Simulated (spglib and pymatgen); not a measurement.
Simulated powder pattern, Fe Kα, λ = 1.93735 Å (kinematic, ideal powder, no thermal factors, no anomalous dispersion; the 14 strongest lines at most, above 1 %, up to 2θ = 90°):

```tsv
2θ (°)	I/Imax (%)
23.13	20
23.24	22
25.93	60
33.02	100
33.44	29
34.53	23
39.90	32
42.04	21
42.52	37
47.51	29
47.76	30
48.83	36
52.50	40
60.91	35
```

Which structure gives this pattern?
A. Pr(TmS2)3, P2₁/m (No. 11), a = 10.9787 Å, b = 3.9485 Å, c = 11.2317 Å, α = γ = 90.00°, β = 108.89°
B. PrScO3, Pnma (No. 62), a = 5.8209 Å, b = 8.0601 Å, c = 5.6177 Å, α = β = γ = 90.00°
C. PrScS3, Pnma (No. 62), a = 7.1880 Å, b = 9.6193 Å, c = 6.5274 Å, α = β = γ = 90.00°
D. PrBS3, Pna2₁ (No. 33), a = 7.6674 Å, b = 6.0290 Å, c = 8.9775 Å, α = β = γ = 90.00°

C, PrScS3, Pnma (No. 62), a = 7.1880 Å, b = 9.6193 Å, c = 6.5274 Å, α = β = γ = 90.00°

Other candidates: Pr(TmS2)3, DFT-relaxed, Materials Project mp-1105931; PrScO3, DFT-relaxed, Materials Project mp-559756; PrBS3, DFT-relaxed, Materials Project mp-862754.

Structure: Materials Project mp-1189962, relaxed with DFT. By spglib and pymatgen, symprec 0.01 Å.
